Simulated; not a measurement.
# Bands, cutoff and cost in G0W0 for KSrBiWO6 (F-43m), part 2 of 2

How do accuracy and time trade against each other in G0W0 on KSrBiWO6 (F-43m)?

G0W0 on PBE, plane waves, PAW; PAW set soft_1. Known limits of the many-body steps: not at the basis limit; no spin-orbit coupling; coarse k mesh.

So far. Step 4 (855 empty bands, screening to 180 eV): Against the run with 4×4×4 mesh, 397 empty bands, screening to 108 eV, PAW set soft_1 files, the gap moves by +0.15 eV.

### 5. Changing the k mesh: 2×2×2 mesh, 397 empty bands, screening to 108 eV, PAW set soft_1 files

Only the mesh changes. It samples the long-range screening, which converges on its own terms. Bands and cutoff differ from the step before, so it is read against an earlier run that matches them.

Contents of input.yaml:

```yaml
crystal:
  lattice:
    - [0.0, 4.27241772, 4.27241772]
    - [4.27241772, 0.0, 4.27241772]
    - [4.27241772, 4.27241772, 0.0]
  atoms:
    - { symbol: K, position: [0.25, 0.25, 0.25] }
    - { symbol: Sr, position: [0.75, 0.75, 0.75] }
    - { symbol: Bi, position: [0.0, 0.0, 0.0] }
    - { symbol: W, position: [0.5, 0.5, 0.5] }
    - { symbol: O, position: [0.7264775472, 0.2735224528, 0.2735224528] }
    - { symbol: O, position: [0.2735224528, 0.7264775472, 0.7264775472] }
    - { symbol: O, position: [0.7264775472, 0.7264775472, 0.2735224528] }
    - { symbol: O, position: [0.2735224528, 0.2735224528, 0.7264775472] }
    - { symbol: O, position: [0.2735224528, 0.7264775472, 0.2735224528] }
    - { symbol: O, position: [0.7264775472, 0.2735224528, 0.7264775472] }
kpoints:
  mp_grid: { grid: [2, 2, 2] }
hamiltonian:
  xc: pbe
  pseudopotentials: { kind: paw, paw: { folder: soft_1 } }
scf:
  occupations: { method: fixed }
gw:
  n_empty_bands: 397
  ecut_chi: 108
  qp_bands: [v3, c3]
  qp_kpoints: band_edges
  screening: { model: contour_deformation }
```

Command:

```console
$ dft run input.yaml --threads 2 --pin off --max-ram 92160MiB --backend cuda --events-out ev --progress --plain --runs-dir out --devices 1 --max-vram 13GiB
```

Numbers of over 12 decimals in the logs are rounded to 6 here.

Log:

```text
GPUs: using 1 of 1 available (devices: 1).
[...]
GPU FFT provider: cuFFT
GPU libraries: cuBLAS 13.8.2, cuFFT 12.4.0, cuSOLVER 12.3.4
Crystal: 10 atoms, lattice volume = 155.974 Å³
Basis set: ecut = 420 eV, 3071 PW (Γ)
Bands: 52, of which v1, the nominal top of the filled ones, is band 42 counted from 1 (41 counted from 0)
Symmetry: 24 space group operations
[...]
k-points: 3 of 8
[...]
1    41      7.4516   -25.4642     5.0505   -20.1058  0.7020     7.1413     7.1437  root
[...]
2    42      7.6714   -25.7066     4.9598   -20.4795  0.7049     7.4025     7.4041  root
     2    43     10.7693   -13.9884    -4.6399   -19.3097  0.7592    11.4601    11.4507  root
     2    44     11.6806   -16.7145    -4.5645   -22.1571  0.7334    12.5772    12.5587  root
     2    45     11.6806   -16.7145    -4.5645   -22.1571  0.7334    12.5772    12.5587  root
[key lines of the parts left out:]
SCF converged after 10 iterations
Free energy (F): -31277.228877 eV
Fermi energy:    8.582698 eV
```

Wall time 7.5 s (1 × NVIDIA H100 80GB HBM3 (shared by 6 runs) with 2 threads of AMD EPYC 7R13 (Zen 3), shared host); peak memory 1.2 GiB; 8.7 s of CPU time.

Numbers from this step:

```yaml
bands_summed: 439
rpa_eps_infinity_on_this_mesh_eigenvalues: 7.343, 7.343, 7.343
plane_waves_in_the_screening_matrix: 411
g0w0_gap_on_the_mesh: 2.666 eV
k_of_the_valence_top: 0, 0, -0.5
k_of_the_conduction_bottom: 0, 0, -0.5
starting_gap_on_the_mesh: 1.952 eV
least_direct_g0w0_gap_on_the_computed_points: 2.666 eV
```

Against the run with 4×4×4 mesh, 397 empty bands, screening to 108 eV, PAW set soft_1 files, the gap moves by −0.12 eV, while the start moved by −0.03 eV.

### 6. Changing the frequency model: 4×4×4 mesh, 855 empty bands, screening to 180 eV, plasmon pole, PAW set soft_1 files

A plasmon pole stands in for the full frequency dependence of the screening; this run shows what that costs in accuracy. Bands and cutoff differ from the step before, so it is read against an earlier run that matches them.

Edit input.yaml of step 5 so:

```diff
@@ -17,3 +17,3 @@
 kpoints:
-  mp_grid: { grid: [2, 2, 2] }
+  mp_grid: { grid: [4, 4, 4] }
 hamiltonian:
@@ -24,6 +24,6 @@
 gw:
-  n_empty_bands: 397
-  ecut_chi: 108
+  n_empty_bands: 855
+  ecut_chi: 180.0
   qp_bands: [v3, c3]
   qp_kpoints: band_edges
-  screening: { model: contour_deformation }
+  screening: { model: godby_needs }
```

Log:

```text
GPUs: using 1 of 1 available (devices: 1).
[...]
GPU FFT provider: cuFFT
GPU libraries: cuBLAS 13.8.2, cuFFT 12.4.0, cuSOLVER 12.3.4
Crystal: 10 atoms, lattice volume = 155.974 Å³
Basis set: ecut = 420 eV, 3071 PW (Γ)
Bands: 52, of which v1, the nominal top of the filled ones, is band 42 counted from 1 (41 counted from 0)
Symmetry: 24 space group operations
[...]
k-points: 8 of 64 (time reversal used)
[...]
1    41      7.5589   -25.6103     4.7680   -20.4001  0.7536     7.1153     7.1166  root
[...]
7    42      7.6058   -25.6998     3.3914   -21.9488  0.7754     7.2448     7.2462  root
     7    43     11.0975   -14.9459    -4.3892   -20.0769  0.7943    11.8428    11.8393  root
     7    44     11.1263   -15.2596    -4.3160   -20.3232  0.7922    11.8774    11.8739  root
     7    45     11.6772   -16.7063    -4.5385   -22.1437  0.7843    12.5840    12.5761  root
[key lines of the parts left out:]
SCF converged after 10 iterations
Free energy (F): -31277.451104 eV
Fermi energy:    8.550907 eV
```

Run time: 90 s. Hardware: 1 × NVIDIA H100 80GB HBM3 (shared by 6 runs) with 2 threads; peak memory 6 GiB.

This step gave:

| Quantity | Value |
| --- | --- |
| bands summed | 897 |
| plasmon-pole fit frequency | 27.25 eV |
| RPA ε∞ on this mesh (eigenvalues) | 5.422, 5.422, 5.422 |
| plane waves in the screening matrix | 869 |
| G0W0 gap on the mesh | 2.844 eV |
| k of the valence top | 0, 0, -0.5 |
| k of the conduction bottom | 0, 0, -0.5 |
| starting gap on the mesh | 1.987 eV |
| least direct G0W0 gap on the computed points | 2.844 eV |

Against the run with 4×4×4 mesh, 855 empty bands, screening to 180 eV, PAW set soft_1 files, the gap moves by −0.09 eV.

### 7. Changing the files and raising the bands: 4×4×4 mesh, 1267 empty bands, screening to 234 eV, hard PAW files

Other atomic data (hard PAW) test the pseudisation: the cutoff goes from 420 to 930 eV and the valence electrons from 84 to 106, which opens shells that were frozen. Bands and screening cutoff change too, so the step is no clean test of the files.

This step: G0W0 on PBE, plane waves, PAW.

Edit input.yaml of step 6 so:

```diff
@@ -20,3 +20,3 @@
   xc: pbe
-  pseudopotentials: { kind: paw, paw: { folder: soft_1 } }
+  pseudopotentials: { kind: paw, source: dft }
 scf:
@@ -24,6 +24,6 @@
 gw:
-  n_empty_bands: 855
-  ecut_chi: 180.0
+  n_empty_bands: 1267
+  ecut_chi: 234.0
   qp_bands: [v3, c3]
   qp_kpoints: band_edges
-  screening: { model: godby_needs }
+  screening: { model: contour_deformation }
```

Log:

```text
GPUs: using 1 of 1 available (devices: 1).
[...]
GPU FFT provider: cuFFT
GPU libraries: cuBLAS 13.8.2, cuFFT 12.4.0, cuSOLVER 12.3.4
Crystal: 10 atoms, lattice volume = 155.974 Å³
Basis set: ecut = 930 eV, 9985 PW (Γ)
Bands: 64, of which v1, the nominal top of the filled ones, is band 53 counted from 1 (52 counted from 0)
Symmetry: 24 space group operations
[...]
k-points: 8 of 64 (time reversal used)
[...]
1    52      8.4110   -25.6117     4.4893   -20.3967  0.7050     7.6734     7.6854  root
[...]
7    53      8.4626   -25.7408     3.1005   -21.9869  0.7376     7.8015     7.8092  root
     7    54     11.9561   -14.9090    -4.6647   -20.0446  0.7559    12.4306    12.4271  root
     7    55     11.9848   -15.2237    -4.6024   -20.2918  0.7535    12.4539    12.4505  root
     7    56     12.5380   -16.6681    -4.8993   -22.1143  0.7341    13.0906    13.0848  root
[key lines of the parts left out:]
SCF converged after 10 iterations
Free energy (F): -42447.277495 eV
Fermi energy:    9.409188 eV
```

Run time: 2.2 min. Hardware: 1 × NVIDIA H100 80GB HBM3 (shared by 6 runs) with 2 threads; peak memory 6.1 GiB; 2.9 min of CPU time.

This step gave:

* bands summed: 1320
* RPA ε∞ on this mesh (eigenvalues): 5.419, 5.419, 5.419
* plane waves in the screening matrix: 1243
* G0W0 gap on the mesh: 2.955 eV
* k of the valence top: 0, 0, -0.5
* k of the conduction bottom: 0, 0, -0.5
* starting gap on the mesh: 1.984 eV
* least direct G0W0 gap on the computed points: 2.955 eV

Against the run with 4×4×4 mesh, 855 empty bands, screening to 180 eV, PAW set soft_1 files, the gap moves by +0.020 eV.

### 8. Side by side

Times are wall times on 1 × NVIDIA H100 80GB HBM3 (shared by 6 runs) with 2 threads of AMD EPYC 7R13 (Zen 3), shared host, good to a factor of about two.

| mesh | files | frequency | bands summed | cutoff (eV) | start (eV) | G0W0 (eV) | time | host memory (GiB) |
| --- | --- | --- | --- | --- | --- | --- | --- | --- |
| 4×4×4 | PAW set soft_1 | contour deformation | 182 | 54 | 1.987 | 2.743 | 12 s | 1.2 |
| 4×4×4 | PAW set soft_1 | contour deformation | 439 | 108 | 1.987 | 2.787 | 24 s | 1.6 |
| 4×4×4 | PAW set soft_1 | contour deformation | 897 | 180 | 1.987 | 2.935 | 47 s | 2.8 |
| 2×2×2 | PAW set soft_1 | contour deformation | 439 | 108 | 1.952 | 2.666 | 7.5 s | 1.2 |
| 4×4×4 | PAW set soft_1 | plasmon pole | 897 | 180 | 1.987 | 2.844 | 90 s | 6.0 |
| 4×4×4 | hard PAW | contour deformation | 1320 | 234 | 1.984 | 2.955 | 2.2 min | 6.1 |

How the two edges are built up, in eV (the quasiparticle level is the starting level plus Σx plus Σc less Vxc):

```csv
run,edge,start,Σx,Σc,Vxc,Z,QP
182 bands,valence top,8.55,-25.44,3.37,-22.33,0.76,8.80
182 bands,conduction bottom,10.54,-13.57,-3.72,-18.29,0.78,11.55
439 bands,valence top,8.55,-25.44,3.00,-22.33,0.76,8.43
439 bands,conduction bottom,10.54,-13.57,-4.05,-18.29,0.78,11.22
897 bands,valence top,8.55,-25.44,2.68,-22.33,0.75,8.11
897 bands,conduction bottom,10.54,-13.57,-4.22,-18.29,0.78,11.04
```

### 9. What came out

* 182 bands, 54 eV: 2.743 eV
* 439 bands, 108 eV: 2.787 eV
* 897 bands, 180 eV: 2.935 eV
* estimated limit in bands and cutoff: 3.08 eV
* mesh and start: 4×4×4, PBE

In words: A line in one over the bands through the two highest rungs gives 3.08 eV, +0.14 eV from the top rung; the pair below gives 2.82 eV, so the estimate is still climbing. The rungs stand 0.34 eV (182 bands), 0.29 eV (439 bands) and 0.14 eV (897 bands) from it. From 182 to 897 bands the gap moves by +0.19 eV while the time grows 4.0-fold. Σc changes by −0.69 eV at the valence top and −0.50 eV at the conduction bottom, so the levels themselves move more than the gap between them. On the 2×2×2 mesh in place of 4×4×4 the gap differs by −0.12 eV, of which −0.03 eV is already in the start. The plasmon-pole model gives −0.09 eV against contour deformation, 10 % of the correction, and saved no time in this program. With hard PAW files and 1320 bands the gap is 2.95 eV; the line for the PAW set soft_1 files gives 2.98 eV at that count, a difference of −0.03 eV that holds the line's own error too. Where an edge is built on 6p states of lead, bismuth or thallium, scalar-relativistic gaps usually stand too wide, by a few tenths to over one eV. The many-body steps are scalar-relativistic: spin-orbit coupling is not in them.

[Paths, hosts, dates, memory and timing lines, banners, echoed tables and standing remarks are left out of the program output.]

[Logs are printed without paths, hosts, clocks, repeated set-up lines and the standing remarks that a program may print on its own settings, such as how far it seeks lower states.]

[Runs of the session that timed out or met a known fault of the program may be left out.]

[Cells called generated may have been cut or substituted from an entry of the Crystallography Open Database or the Materials Project.]

[Hosts, paths, dates, database ids (printed as entryN), source tags and the programs' standing remarks are cut or masked in the printed files.]
